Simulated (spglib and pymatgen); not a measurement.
Gd₆Mg₂₃C structure problem

Space group Fm-3m (No. 225); a = b = c = 14.2554 Å, α = β = γ = 90.00°

| atom | site | symmetry | x | y | z |
|---|---|---|---|---|---|
| Gd | 24e | 4m.m | 0.0000 | 0.0000 | 0.1800 |
| Mg | 32f | .3m | 0.1690 | 0.1690 | 0.1690 |
| Mg | 32f | .3m | 0.3797 | 0.3797 | 0.3797 |
| Mg | 24d | m.mm | 0.0000 | 0.2500 | 0.2500 |
| Mg | 4b | m-3m | 0.5000 | 0.5000 | 0.5000 |
| C | 4a | m-3m | 0.0000 | 0.0000 | 0.0000 |

Primitive lattice vectors (Å):
```
0.0000  7.1277  7.1277
7.1277  0.0000  7.1277
7.1277  7.1277  0.0000
```

Task: Give the reciprocal lattice vectors (with 2π) and the volume of the Brillouin zone.

Result: rows in 1/Å:
```
-0.4408   0.4408   0.4408
 0.4408  -0.4408   0.4408
 0.4408   0.4408  -0.4408
```

Zone volume 0.3425 Å⁻³.

Task: Reduce the Γ-centred 4×4×4 Monkhorst–Pack mesh by symmetry and time reversal: how many points are left?

Result: 8 of 64.

Coordinates from mp-1192643 of the Materials Project (computed, not measured). Analysis: spglib and pymatgen, 0.01 Å.
